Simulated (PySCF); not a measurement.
Ti(Cl)2(NH2) (Cl2H2NTi), SMILES [NH2][Ti]([Cl])[Cl] (connectivity only; charge and spin as stated), neutral, multiplicity 2.

Geometry: r2SCAN-D4/def2-SVP. The multiplicity is an assumed one; no other spin state was optimised. The isomer is the one that the SMILES or the coordinates give; other isomers of the formula were not compared. Other conformers were not sampled.

These are TDA-M06-2X/def2-SVPD (PySCF) values and carry that method's errors.

Vertical excitations. Gas-phase values at a fixed geometry.

Computed UV-visible absorptions:
```json
[
 {"state": "root 2", "energy (eV)": "0.75", "λ (nm)": "1649", "f": "0.000", "main pairs": "α HOMO→LUMO+2 92 %"},
 {"state": "root 3", "energy (eV)": "0.99", "λ (nm)": "1254", "f": "0.001", "main pairs": "α HOMO→LUMO+1 93 %"},
 {"state": "root 4", "energy (eV)": "1.84", "λ (nm)": "674", "f": "0.002", "main pairs": "α HOMO→LUMO+3 92 %"},
 {"state": "root 5", "energy (eV)": "4.43", "λ (nm)": "280", "f": "0.007", "main pairs": "α HOMO−1→LUMO+2 61 %, β HOMO→LUMO+3 23 %, β HOMO→LUMO+6 9 %"},
 {"state": "root 6", "energy (eV)": "4.48", "λ (nm)": "277", "f": "0.000", "main pairs": "α HOMO−1→LUMO+1 96 %"},
 {"state": "root 7", "energy (eV)": "4.55", "λ (nm)": "273", "f": "0.000", "main pairs": "α HOMO−1→LUMO 97 %"},
 {"state": "root 8", "energy (eV)": "4.78", "λ (nm)": "260", "f": "0.003", "main pairs": "β HOMO→LUMO 85 %"},
 {"state": "root 9", "energy (eV)": "5.07", "λ (nm)": "245", "f": "0.000", "main pairs": "β HOMO→LUMO+2 96 %"},
 {"state": "root 10", "energy (eV)": "5.18", "λ (nm)": "240", "f": "0.001", "main pairs": "α HOMO−1→LUMO+3 91 %"}
]
```
Unrestricted roots are not spin-pure.
